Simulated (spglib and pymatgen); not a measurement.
**Dy₃(GeRh)₂ structure problem**

Space group Pbcm (No. 57); a = 5.5419 Å, b = 7.7726 Å, c = 13.2189 Å, α = β = γ = 90.00°

| atom | site | symmetry | x | y | z |
|---|---|---|---|---|---|
| Dy | 4d | ..m | 0.6304 | 0.2615 | 0.2500 |
| Dy | 8e | 1 | 0.1463 | 0.3967 | 0.0999 |
| Ge | 4d | ..m | 0.1299 | 0.1135 | 0.2500 |
| Ge | 4c | 2.. | 0.6624 | 0.2500 | 0.0000 |
| Rh | 8e | 1 | 0.3736 | 0.0431 | 0.0923 |

### Question
Which reflections appear in the electron diffraction pattern down [010]?

### Answer
one of each Friedel pair, out to 0.71 1/Å (kinematic intensities, thin crystal, no double diffraction; above 0.5 % of the strongest):

```csv
hkl,g (1/Å),d (Å),I (%)
002,0.151,6.609,0.7
100,0.180,5.542,2.9
004,0.303,3.305,2.7
104,0.352,2.838,5.3
1 0 -4,0.352,2.838,5.3
200,0.361,2.771,7.1
202,0.391,2.555,0.8
2 0 -2,0.391,2.555,0.8
006,0.454,2.203,100
008,0.605,1.652,24
304,0.620,1.612,8.8
3 0 -4,0.620,1.612,8.8
208,0.705,1.419,0.7
2 0 -8,0.705,1.419,0.7
306,0.706,1.416,1.0
3 0 -6,0.706,1.416,1.0
```

The structure is the DFT-relaxed one (GGA, GGA+U or r2SCAN) of Materials Project entry mp-1213229. Analysis: spglib and pymatgen, 0.01 Å.
